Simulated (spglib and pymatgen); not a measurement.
Simulated powder pattern, Cu Kα, λ = 1.54184 Å (kinematic, ideal powder, no thermal factors, no anomalous dispersion; the 14 strongest lines at most, above 1 %, up to 2θ = 90°):

```tsv
2θ (°)	I/Imax (%)
19.52	57
25.80	100
32.55	26
34.92	68
36.80	22
41.99	22
46.99	14
49.94	21
51.63	54
53.03	14
59.89	12
65.08	15
77.17	14
88.70	12
```

Task: Pick the candidate that matches the pattern.
A) TbPPt, P-6m2 (No. 187), a = b = 4.1156 Å, c = 3.9014 Å, α = β = 90.00°, γ = 120.00°
B) Tb2SbO2, I4/mmm (No. 139), a = b = 3.8496 Å, c = 13.3279 Å, α = β = γ = 90.00°
C) TbHO2, P2₁/m (No. 11), a = 4.3076 Å, b = 3.6589 Å, c = 5.9957 Å, α = γ = 90.00°, β = 109.03°
D) TbPO4, I4₁/amd, origin choice 1 (No. 141), a = b = 6.9072 Å, c = 6.0434 Å, α = β = γ = 90.00°

Result: D, TbPO4, I4₁/amd, origin choice 1 (No. 141), a = b = 6.9072 Å, c = 6.0434 Å, α = β = γ = 90.00°

Other candidates: Tb2SbO2, DFT-relaxed, Materials Project mp-755713; TbPPt, DFT-relaxed, Materials Project mp-7168; TbHO2, DFT-relaxed, Materials Project mp-1079758.

Coordinates from mp-4340 of the Materials Project (computed, not measured). By spglib and pymatgen, symprec 0.01 Å.
